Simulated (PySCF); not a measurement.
Gas-phase reaction: SiOF2 + SiF2 ⇌ SiF4 + SiO

Method: PySCF energies (xtb for GFN2) plus ideal-gas RRHO corrections (1 bar). † marks an energy on the PBE0/def2-TZVP geometry and frequencies; other levels use their own. CCSD(T) freezes the core. 6-31G* has spherical d functions here. All species are closed-shell singlets. B3LYP is the form with VWN-RPA correlation. SiOF2: computed as isolated molecules; such fragments, hydroxides, amides, oligomers or adducts are transient or little studied in the gas. CCSD(T) isn't extrapolated to the basis-set limit. Warning, large T1 diagnostic: SiO (CCSD(T)/def2-SVP†, CCSD(T)/def2-TZVPP†).

```tsv
level	ΔH°(298 K), kJ
B3LYP/6-31G*	-172
CCSD(T)/def2-SVP†	___
CCSD(T)/def2-TZVPP†	___
GFN2-xTB	-49
HF/6-31G*	___
PBE/def2-TZVP†	___
PBE0/def2-SVP†	-162
PBE0/def2-TZVP	-159
ωB97M-V/def2-TZVP†	-163
```

**Question.** Complete the blanks.

**Answer.** 
- CCSD(T)/def2-SVP†, ΔH°(298 K), kJ: -188
- CCSD(T)/def2-TZVPP†, ΔH°(298 K), kJ: -179
- HF/6-31G*, ΔH°(298 K), kJ: -195
- PBE/def2-TZVP†, ΔH°(298 K), kJ: -144
